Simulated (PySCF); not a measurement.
Gas-phase reaction: Cl2 + C2H6 → 2 CH3Cl

Computed with PySCF and rigid-rotor harmonic-oscillator thermochemistry at 1 bar. The comparison is the NASA 1993 polynomial table, which mixes measured and estimated data. † marks an energy on the PBE0/def2-TZVP geometry and frequencies; other levels use their own. All species are closed-shell singlets.

PBE/def2-SVP gives ΔH°(298 K) = -74.9 kJ.

Problem. What does ωB97M-V/def2-TZVP† give, and where does the table lie?

Solution. ωB97M-V/def2-TZVP†: -80.6 kJ. Table: -80.1 kJ.
